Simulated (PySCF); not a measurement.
Gas-phase reaction: 2 SiH₂F + SiF₄ + 2 H ⇌ 3 SiH₂F₂

Computed with PySCF (xtb for GFN2) and rigid-rotor harmonic-oscillator thermochemistry at 1 bar. † marks an energy on the PBE0/def2-TZVP geometry and frequencies; other levels use their own. Open shells (unrestricted): SiH₂F (multiplicity 2), H (multiplicity 2); the rest are closed-shell singlets. GFN2 has no spin-polarisation term. SiH₂F: computed as isolated molecules; such fragments, hydroxides, amides, oligomers or adducts are transient or little studied in the gas. The harmonic model lacks anharmonicity and excited electronic states, which grow with temperature; levels with a mode under 35 cm⁻¹ are left out.

ΔH° and ΔS° at 298 K: BLYP/def2-TZVP† -757 kJ, -226 J/K; GFN2-xTB -1020 kJ, -227 J/K; HF/def2-TZVP† -615 kJ, -226 J/K.

### Question
With the heat capacities included, give log10 K (1 bar) at 500, 600, 800, 1400, 2000 K from BLYP/def2-TZVP†, GFN2-xTB, HF/def2-TZVP†.

### Answer
| T (K) | BLYP/def2-TZVP† | GFN2-xTB | HF/def2-TZVP† |
|---|---|---|---|
| 500 | 67.1 | 94.5 | 52.2 |
| 600 | 53.8 | 76.7 | 41.4 |
| 800 | 37.1 | 54.3 | 27.8 |
| 1400 | 15.5 | 25.5 | 10.2 |
| 2000 | 6.9 | 13.9 | 3.2 |
